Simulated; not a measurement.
# NO on Rh(111): change of the work function, part 4 of 5

Wanted: Δφ(θ) for NO/Rh(111), starting from the fcc site.

Plane-wave DFT, PBE, built-in PAW (the session's first sound run).

So far, work function, upper face (eV): step 2 (the clean slab) 5.19; step 3 (38 atoms, coverage 0.111 ML, cell 3x3) 5.53; step 4 (18 atoms, coverage 0.25 ML, cell 2x2) 5.83.

## Step 5: Adsorbate added, k-mesh 7×7×1, coverage 0.5 ML

System of this step: NO/Rh(111). The cell holds 20 atoms: 16 Rh, 2 N and 2 O. Cell: a = 5.374 Å, b = 5.374 Å, c = 27.214 Å, α = 90.0°, β = 90.0°, γ = 60.0°. Vacuum lies along c.

Another coverage, to see how the dipoles act on each other as their distance changes.

input.yaml reads:

```yaml
crystal:
  lattice:
    - [5.374011537, -1.0e-10, 0.0]
    - [2.6870057685, 4.6540305112, 0.0]
    - [0.0, 0.0, 27.2137542976]
  atoms:
    - { symbol: Rh, position: [0.0, 0.0, 0.3307151193] }
    - { symbol: Rh, position: [0.1666666667, 0.1666666667, 0.4113335815] }
    - { symbol: Rh, position: [0.3333333333, 0.3333333333, 0.4918481555] }
    - { symbol: Rh, position: [0.0, 0.0, 0.5722923136] }
    - { symbol: Rh, position: [0.0, 0.5, 0.3307151193] }
    - { symbol: Rh, position: [0.1666666667, 0.6666666667, 0.4113335815] }
    - { symbol: Rh, position: [0.3333333333, 0.8333333333, 0.4918481555] }
    - { symbol: Rh, position: [0.0, 0.5, 0.5722923136] }
    - { symbol: Rh, position: [0.5, 0.0, 0.3307151193] }
    - { symbol: Rh, position: [0.6666666667, 0.1666666667, 0.4113335815] }
    - { symbol: Rh, position: [0.8333333333, 0.3333333333, 0.4918481555] }
    - { symbol: Rh, position: [0.5, 0.0, 0.5722923136] }
    - { symbol: Rh, position: [0.5, 0.5, 0.3307151193] }
    - { symbol: Rh, position: [0.6666666667, 0.6666666667, 0.4113335815] }
    - { symbol: Rh, position: [0.8333333333, 0.8333333333, 0.4918481555] }
    - { symbol: Rh, position: [0.5, 0.5, 0.5722923136] }
    - { symbol: "N", position: [0.1666666667, 0.1666666667, 0.6259244539] }
    - { symbol: "N", position: [0.6666666667, 0.1666666667, 0.6259244539] }
    - { symbol: O, position: [0.1666666667, 0.1666666667, 0.6692848807] }
    - { symbol: O, position: [0.6666666667, 0.1666666667, 0.6692848807] }
kpoints:
  mp_grid: { grid: [7, 7, 1] }
hamiltonian:
  xc: pbe
scf:
  occupations: { method: fermi_dirac, width: 0.1 }
  convergence: { dr2_threshold: 1.0e-08 }
efield:
  axis: 3
  dipole_correction: true
  ramp_position: 0.97
  ramp_width: 0.06
relax:
  f_tol: 0.02
  max_steps: 60
  constraints: [{ sites: [0, 1, 4, 5, 8, 9, 12, 13] }]
output:
  bader: true
  dos: { projected: true, e_range: [-8, 4] }
  write_potential: true
  write_density: true
  volumetric_format: npy
```

The run is started by

```sh
> dft run input.yaml --threads 4 --pin off --max-ram 12288MiB --backend cpu --events-out ev --progress --plain --runs-dir out
```

Numbers of over 12 decimals in the logs are rounded to 6 here.

Output:

```text
[...]
Crystal: 20 atoms, lattice volume = 680.638 Å³
Basis set: ecut = 420 eV, 13177 PW (Γ), exchange–correlation on 72×72×384 points (8 copies of the dense FFT grid, shifted against one another)
Bands: 177, of which v1, the nominal top of the filled ones, is band 147 counted from 1 (146 counted from 0)
Symmetry: 4 space group operations
[...]
2     Rh      0.0293     0.0000
     3     Rh      0.2536     0.0016
     4     Rh     -0.0368     0.0001
     5     Rh      0.0577     0.0001
     6     Rh     -0.0363     0.0000
     7     Rh      0.1219     0.0004
[...]
16      N     -0.0518     0.0004
    17      N     -0.0518     0.0004
    18      O     -0.3340     0.0016
    19      O     -0.3340     0.0016
  estimated error of the sums over rays = 3.9e-4 e
[key lines of the parts left out:]
SCF converged after 7 iterations
Free energy (F): -104340.405224 eV
Fermi energy:    4.022976 eV
Dipole field:    D = -0.036883 V/Å  (p = -0.138733 e·Å, saw-weighted, corrected)
Work function:   Φ+ = 6.1504 eV   Φ− = 5.1467 eV
```

Run time: 4 min. Hardware: 4 threads of Intel Xeon Gold 6455B (Sapphire Rapids), shared host; peak memory 3.6 GiB.

This run has no spin polarisation, although Rh can carry a moment.

Relaxation path:

```
step  energy less that of the first step (eV)  largest force component (eV/Å)
   1                                   0.0000                          1.5819
   2                                  -0.2201                          1.0566
   3                                  -0.2905                          0.6948
   4                                  -0.3177                          0.3636
   5                                  -0.3213                          0.0223
   6                                  -0.3217                          0.0139
```

The run keeps the 4 symmetry operations that it works with, so distortions that break them were not tested.

The atoms that moved most (Å):

```
atom     dx      dy     dz  length
 Rh4  0.000  -0.114  0.229   0.256
Rh12  0.000  -0.114  0.229   0.256
 O19  0.000   0.148  0.046   0.155
 O20  0.000   0.148  0.046   0.155
Rh16  0.000  -0.097  0.025   0.100
 Rh8  0.000  -0.097  0.025   0.100
 N17  0.000   0.064  0.033   0.072
 N18  0.000   0.064  0.033   0.072
```

Final coordinates:

```xyz
20
Lattice="5.3740 0.0000 0.0000 2.6870 4.6540 0.0000 0.0000 0.0000 27.2138" Properties=species:S:1:pos:R:3
Rh    0.0000    0.0000    9.0000
Rh    1.3435    0.7757   11.1939
Rh    2.6870    1.5442   13.3565
Rh    0.0000   -0.1136   15.8037
Rh    1.3435    2.3270    9.0000
Rh    2.6870    3.1027   11.1939
Rh    4.0305    3.8783   13.4251
Rh    1.3435    2.2305   15.5990
Rh    2.6870    0.0000    9.0000
Rh    4.0305    0.7757   11.1939
Rh    5.3740    1.5442   13.3565
Rh    2.6870   -0.1136   15.8037
Rh    4.0305    2.3270    9.0000
Rh    5.3740    3.1027   11.1939
Rh    6.7175    3.8783   13.4251
Rh    4.0305    2.2305   15.5990
N     1.3435    0.8397   17.0670
N     4.0305    0.8397   17.0670
O     1.3435    0.9240   18.2596
O     4.0305    0.9240   18.2596
```

The density of states has structure finer than the step of the table below, so its rows give means over 0.25 eV, whole bins alone (the curve runs from -8 to 1.98 eV). Peaks (eV: height): -3.250: 39.7, -3.040: 39.9, -2.920: 45.5, -2.830: 45.8, -2.740: 41.9, -2.470: 49.1, -0.720: 39.5.

Table of density of states by energy, zero at the Fermi level; means over each step:

energy (eV), density of states (states/eV a cell) and a bar:
```
    -7.75        7.1 #####
    -7.50        7.4 #####
    -7.25        2.3 
    -7.00        2.3 
    -6.75        1.9 
    -6.50        2.5 
    -6.25        3.2 #
    -6.00        2.7 #
    -5.75        7.4 #####
    -5.50       17.7 ##############
    -5.25       23.0 ##################
    -5.00       28.5 #######################
    -4.75       25.2 ####################
    -4.50       21.8 #################
    -4.25       18.5 ##############
    -4.00       24.6 ####################
    -3.75       21.2 #################
    -3.50       18.1 ##############
    -3.25       24.4 ####################
    -3.00       33.0 ###########################
    -2.75       36.4 ##############################
    -2.50       33.6 ############################
    -2.25       26.3 #####################
    -2.00       24.8 ####################
    -1.75       26.3 #####################
    -1.50       21.6 #################
    -1.25       25.7 #####################
    -1.00       29.2 ########################
    -0.75       29.1 ########################
    -0.50       24.9 ####################
    -0.25       23.7 ###################
     0.00       25.5 #####################
     0.25       27.8 #######################
     0.50       28.4 #######################
     0.75       16.7 #############
     1.00        7.2 #####
     1.25        6.5 ####
     1.50       10.8 ########
     1.75        7.5 #####
```

The relaxation took 6 steps and lowered the energy by 0.32 eV; the largest force on the free atoms ends at 0.014 eV/Å.

The covered face has 6.15 eV, +0.96 eV against the clean one; the bare back face has moved by -0.04 eV, a measure of how thin the slab is.

## Step 6: The covered slab, k-mesh 13×13×1, coverage 1 ML

System of this step: NO/Rh(111). The cell holds 6 atoms: 4 Rh, 1 N and 1 O. Cell: a = 2.687 Å, b = 2.687 Å, c = 27.214 Å, α = 90.0°, β = 90.0°, γ = 60.0°. Vacuum lies along c.

Another coverage, to see how the dipoles act on each other as their distance changes.

input.yaml, the sections that differ from step 5:

```yaml
crystal:
  lattice:
    - [2.6870057685, 0.0, 0.0]
    - [1.3435028843, 2.3270152556, 0.0]
    - [0.0, 0.0, 27.2137542976]
  atoms:
    - { symbol: Rh, position: [0.0, 0.0, 0.3307151193] }
    - { symbol: Rh, position: [0.3333333333, 0.3333333333, 0.4113335815] }
    - { symbol: Rh, position: [0.6666666667, 0.6666666667, 0.4918481555] }
    - { symbol: Rh, position: [0.0, 0.0, 0.5722923136] }
    - { symbol: "N", position: [0.3333333333, 0.3333333333, 0.6259244539] }
    - { symbol: O, position: [0.3333333333, 0.3333333333, 0.6692848807] }
kpoints:
  mp_grid: { grid: [13, 13, 1] }
relax:
  f_tol: 0.02
  max_steps: 60
  constraints: [{ sites: [0, 1] }]
output:
  bader: true
  write_potential: true
  write_density: true
  volumetric_format: npy
# hamiltonian, scf, efield: as in step 5
```

Output:

```text
[...]
Crystal: 6 atoms, lattice volume = 170.160 Å³
Basis set: ecut = 420 eV, 3373 PW (Γ), exchange–correlation on 36×36×384 points (8 copies of the dense FFT grid, shifted against one another)
Bands: 48, of which v1, the nominal top of the filled ones, is band 40 counted from 1 (39 counted from 0)
Symmetry: 6 space group operations
[...]
- { symbol: N, position: [0.333333, 0.333333, 0.627393] }
    - { symbol: O, position: [0.333333, 0.333333, 0.671172] }
--- Bader charges: 6 sites ---
  site symbol  charge [e]  shift [e]
     0     Rh     -0.0428     0.0001
     1     Rh      0.0527     0.0001
     2     Rh     -0.0501     0.0000
     3     Rh      0.4032     0.0018
     4      N     -0.0427     0.0004
     5      O     -0.3202     0.0022
  estimated error of the sums over rays = 5.8e-4 e
[key lines of the parts left out:]
SCF converged after 5 iterations
Free energy (F): -26559.579505 eV
Fermi energy:    4.646551 eV
Dipole field:    D = -0.040265 V/Å  (p = -0.037863 e·Å, saw-weighted, corrected)
Work function:   Φ+ = 6.2302 eV   Φ− = 5.1344 eV
```

Elapsed: 25 s, on 4 threads; peak memory 0.61 GiB; 92 s of CPU time.

Relaxation path:

```
step  energy less that of the first step (eV)  largest force component (eV/Å)
   1                                   0.0000                          1.9541
   2                                  -0.1048                          1.1409
   3                                  -0.1229                          1.5904
   4                                  -0.1389                          0.2544
   5                                  -0.1394                          0.0245
   6                                  -0.1394                          0.0005
```

Forces are held to the 6 operations that the run works with; a distortion that breaks them can't arise in this run.

The atoms that moved most (Å):

```
atom     dx     dy     dz  length
 Rh4  0.000  0.000  0.158   0.158
  O6  0.000  0.000  0.051   0.051
  N5  0.000  0.000  0.040   0.040
```

The relaxed structure:

```cif
data_structure
_symmetry_space_group_name_H-M 'P 1'
_symmetry_Int_Tables_number 1
_cell_length_a 2.6870
_cell_length_b 2.6870
_cell_length_c 27.2138
_cell_angle_alpha 90.000
_cell_angle_beta 90.000
_cell_angle_gamma 60.000
_cell_volume 170.16
loop_
_atom_site_label
_atom_site_type_symbol
_atom_site_fract_x
_atom_site_fract_y
_atom_site_fract_z
_atom_site_occupancy
Rh1 Rh 0.00000 0.00000 0.33072 1
Rh2 Rh 0.33333 0.33333 0.41133 1
Rh3 Rh 0.66667 0.66667 0.49203 1
Rh4 Rh 0.00000 0.00000 0.57808 1
N5 N 0.33333 0.33333 0.62739 1
O6 O 0.33333 0.33333 0.67117 1
```

Running mean over 2.194 Å of the planar mean; the ramp of the sawtooth is left out. Electron's electrostatic potential energy less the Fermi level against z:

```
z (Å)  electron's electrostatic potential energy less the Fermi level (eV)
    4                                                                 5.13
    5                                                                 5.13
    6                                                                 5.06
    7                                                                 4.12
    8                                                                -5.57
    9                                                                -12.7
   10                                                                -13.0
   11                                                                -13.2
   12                                                                -13.2
   13                                                                -13.1
   14                                                                -12.2
   15                                                                -12.3
   16                                                                -16.2
   17                                                                -10.5
   18                                                                -4.64
   19                                                                 1.52
   20                                                                 5.98
   21                                                                 6.23
   22                                                                 6.23
   23                                                                 6.23
   24                                                                 6.23
```

The relaxation took 6 steps and lowered the energy by 0.14 eV; the largest force on the free atoms ends at 4.7e-4 eV/Å.

The covered face has 6.23 eV, +1.04 eV against the clean one; the bare back face has moved by -0.06 eV, a measure of how thin the slab is.

## Step 7: Work function against coverage

This step: plane-wave DFT, PBE, built-in PAW; work function against coverage.

The runs are now put side by side.

This step gave:

```
work function of the clean face     : 5.189 eV
largest change of the work function : 1.041 eV
```

The work function of the covered face by coverage:

```
coverage (adsorbates/nm²)  work function of the covered face (eV)
                     0.00                                    5.19
                     1.78                                    5.53
                     4.00                                    5.83
                     8.00                                    6.15
                    15.99                                    6.23
```

The dipole per adsorbate comes from the change of the cell's dipole. Coverage, by row:

```
coverage (1/nm²)  coverage (ML)  work function (eV)  change (eV)  dipole per adsorbate, positive end outwards (debye)  mean height of the added atoms over the highest substrate atom (Å)
           1.777         0.1111               5.534       0.3458                                               -0.548                                                                1.91
           3.998           0.25               5.835       0.6463                                               -0.446                                                               1.928
           7.997            0.5                6.15       0.9617                                               -0.334                                                                1.86
           15.99              1                6.23        1.041                                               -0.182                                                               1.938
```

## Step 8: The 0.25 ML cell at another level of theory, cutoff 420 eV, functional PBEsol

This step: plane-wave DFT, PBEsol, built-in PAW.

System of this step: NO/Rh(111). The cell holds 18 atoms: 16 Rh, 1 N and 1 O. Its edges and angles: a = 5.374 Å, b = 5.374 Å, c = 27.214 Å, α = 90.0°, β = 90.0°, γ = 60.0°. Vacuum lies along c.

The geometry is kept and the functional is PBEsol.

input.yaml reads:

```yaml
crystal:
  lattice:
    - [5.374011537, 0.0, 0.0]
    - [2.6870057685, 4.6540305112, 0.0]
    - [0.0, 0.0, 27.2137542976]
  atoms:
    - { symbol: Rh, position: [0.0, 0.0, 0.3307151193] }
    - { symbol: Rh, position: [0.1666666667, 0.1666666667, 0.4113335815] }
    - { symbol: Rh, position: [0.3334674996, 0.3334674996, 0.4916439553] }
    - { symbol: Rh, position: [-0.0012574612, -0.0012574612, 0.575517732] }
    - { symbol: Rh, position: [0.0, 0.5, 0.3307151193] }
    - { symbol: Rh, position: [0.1666666667, 0.6666666667, 0.4113335815] }
    - { symbol: Rh, position: [0.3334674996, 0.8330650007, 0.4916439553] }
    - { symbol: Rh, position: [-0.0012574612, 0.5025149225, 0.575517732] }
    - { symbol: Rh, position: [0.5, 0.0, 0.3307151193] }
    - { symbol: Rh, position: [0.6666666667, 0.1666666667, 0.4113335815] }
    - { symbol: Rh, position: [0.8330650007, 0.3334674996, 0.4916439553] }
    - { symbol: Rh, position: [0.5025149225, -0.0012574612, 0.575517732] }
    - { symbol: Rh, position: [0.5, 0.5, 0.3307151193] }
    - { symbol: Rh, position: [0.6666666667, 0.6666666667, 0.4113335815] }
    - { symbol: Rh, position: [0.8333333333, 0.8333333333, 0.492153556] }
    - { symbol: Rh, position: [0.5, 0.5, 0.5714247074] }
    - { symbol: "N", position: [0.1666666667, 0.1666666667, 0.6242773923] }
    - { symbol: O, position: [0.1666666667, 0.1666666667, 0.6684591371] }
kpoints:
  mp_grid: { grid: [7, 7, 1] }
hamiltonian:
  xc: pbesol
scf:
  occupations: { method: fermi_dirac, width: 0.1 }
  convergence: { dr2_threshold: 1.0e-08 }
efield:
  axis: 3
  dipole_correction: true
  ramp_position: 0.97
  ramp_width: 0.06
output:
  write_potential: true
  write_density: true
  volumetric_format: npy
```

Output:

```text
[...]
Crystal: 18 atoms, lattice volume = 680.638 Å³
Basis set: ecut = 420 eV, 13177 PW (Γ)
Bands: 170, of which v1, the nominal top of the filled ones, is band 142 counted from 1 (141 counted from 0)
Symmetry: 6 space group operations
[...]
k-points: 8 of 49 (time reversal used)
[...]
SCF iter   1: F=—  HF=-102351.453769 eV  |F-HF|=—  |Δ(HF+E_count)|=         —  Δρ=2.04e-2  dr2=3.68e1  ethr=1.77e-3  p=-0.042 e·Å  D=-1.12e-2 V/Å  ΔV_dip=0.30 eV  dr2_dipole=1.19e1  V_vac-E_F(+/−)=5.51/5.20 eV  ⟨swp⟩=7.9  Hψ=5954  notcnv=0  defer=16
[...]
SCF iter  11: F=-102351.083454 eV  HF=-102351.083454 eV  |F-HF|=3.61e-9  |Δ(HF+E_count)|=   3.22e-8  Δρ=8.13e-7  dr2=9.75e-9  ethr=3.53e-12  p=-0.082 e·Å  D=-2.17e-2 V/Å  ΔV_dip=0.59 eV  dr2_dipole=1.13e-10  V_vac-E_F(+/−)=5.90/5.30 eV  ⟨swp⟩=15.6  Hψ=4104  notcnv=0
SCF 1 converged in 11 iterations: F = -102351.083454 eV  dr2 = 9.75e-9
[...]
SCF converged after 11 iterations
Free energy (F): -102351.083454 eV
[...]
Internal energy: -102350.216219 eV  (E = F + TS)
E sigma→0 (E₀):  -102350.649837 eV
Entropy (-TS):   -0.867235 eV (-48.180 meV/atom)
Fermi energy:    3.705671 eV
Dipole field:    D = -0.021725 V/Å  (p = -0.081718 e·Å, saw-weighted, corrected)
Work function:   Φ+ = 5.8950 eV   Φ− = 5.3038 eV
[...]
--- Band table (eV; the first three rows and the last of 8) ---
  k-point 0: bands = [... 138 lower, 4.1369, 4.1369, 4.3258, 4.3518, 4.3518, 4.3791, 4.4700, 4.5193, ... 24 higher]
  k-point 1: bands = [... 138 lower, 3.9467, 3.9934, 4.1151, 4.1422, 4.1559, 4.2111, 4.2123, 4.3329, ... 24 higher]
  k-point 2: bands = [... 138 lower, 3.4811, 3.6107, 3.6432, 3.6994, 3.7805, 3.8436, 3.9209, 4.0082, ... 24 higher]
  k-point 7: bands = [... 138 lower, 3.3717, 3.4345, 3.4952, 3.5500, 3.6302, 3.6429, 3.7944, 3.8448, ... 24 higher]
```

The job ended after 25 s (4 threads; peak memory 2.7 GiB).

Reading the cycles: dr2 is the Hartree energy of the density residual (eV), the measure of convergence; HF is the Harris–Foulkes estimate of the energy, which meets the free energy F at convergence.

Numbers from this step:

```yaml
energy_at_zero_smearing: -102350.6498 eV
work_function_upper_face: 5.895 eV
work_function_lower_face: 5.304 eV
dipole_along_the_normal: -0.08172 e·Å
step_between_the_vacuum_levels: 0.5912 eV
```

The work function comes to 5.90 eV, +0.06 eV from the first level.

(Part 4 of 5 ends here.)

[Logs are printed without paths, hosts, clocks, repeated set-up lines and the standing remarks that a program may print on its own settings, such as how far it seeks lower states.]

[Hosts, paths, dates, database ids (printed as entryN), source tags and the programs' standing remarks are cut or masked in the printed files.]

[Maps of the electrostatic potential energy from the program leave out the sawtooth potential of an applied field or a dipole correction, so their vacuum need not be flat; planar profiles and work functions include it.]

[The density of states shown here was stored with 400 of the rows of the run's finer table, so its peaks can read low, often by over a quarter, or be missed, and its means over a window can be off by a tenth or more.]
